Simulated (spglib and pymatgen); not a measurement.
Rb2NaFeF6 structure problem

The cell below is in an arbitrary setting: basis, origin, orientation and order of atoms are not standard.

```
CELL_PARAMETERS angstrom
      0.00000     0.00000     8.61526
      8.61526     4.30763     4.30763
     -4.30763     0.00000     4.30763
ATOMIC_POSITIONS crystal
  F  0.01786 0.94911 0.45108
  F  0.56044 0.40653 0.36592
  F  0.10302 0.40653 0.36592
  F  0.56044 0.40653 0.90850
  F  0.64560 0.86395 0.28076
  F  0.10302 0.40653 0.82334
  Fe 0.33173 0.40653 0.36592
  Na 0.83173 0.40653 0.36592
  Rb 0.08173 0.90653 0.86592
  Rb 0.58173 0.90653 0.86592
```

### Question
What is the symmetry of this crystal? Give space group, standard cell and sites.

### Answer
Cubic, point group m-3m, Pearson symbol cF40; the primitive cell holds 10 atoms. Sites, in one of the equivalent choices of origin:

Space group Fm-3m (No. 225); a = b = c = 8.615 Å, α = β = γ = 90.00°

| atom | site | symmetry | x | y | z |
|---|---|---|---|---|---|
| Rb | 8c | -43m | 0.2500 | 0.2500 | 0.2500 |
| Na | 4b | m-3m | 0.5000 | 0.5000 | 0.5000 |
| Fe | 4a | m-3m | 0.0000 | 0.0000 | 0.0000 |
| F | 24e | 4m.m | 0.0000 | 0.0000 | 0.2287 |

The structure is the DFT-relaxed one (GGA, GGA+U or r2SCAN) of Materials Project entry mp-558078. Worked out with spglib and pymatgen to 0.01 Å.
